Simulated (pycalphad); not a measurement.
Computed with pycalphad from the COST 507 light-alloy database (1999), at 1 atm. The database dates from 1999; later assessments differ in places, in temperatures and in the compounds included. Phase fractions are per mole of atoms.

Task: Compare equilibrium and Scheil-Gulliver solidification of Al-0.44Zn-6.6Sn (at.%).

Result: Both start at the liquidus, 898 K. In full equilibrium the last liquid goes at 499 K (range 399 K), and at 480 K the alloy holds fcc + bct (Sn). With no diffusion in the solid (Scheil-Gulliver, steps of 2 K) the liquid lasts to an invariant point at 471 K (range 427 K), where the last 0.01 of it freezes; the solid then holds fcc 0.93, bct (Sn) 0.07, hcp (Zn) under 0.01.

```csv
"last step ahead of the change, T (K)",liquid left there,liquid composition there (at.%),solids forming below it
898,1.00,"0.44 Zn, 6.6 Sn",fcc
495,0.07,"3.0 Zn, 95.3 Sn",bct (Sn) + fcc
471,0.01,"13.4 Zn, 85.4 Sn",bct (Sn) + fcc + hcp (Zn)
```
Solids once formed stay as they are in this model, so peritectic reactions do not proceed; the changes are located to one step.
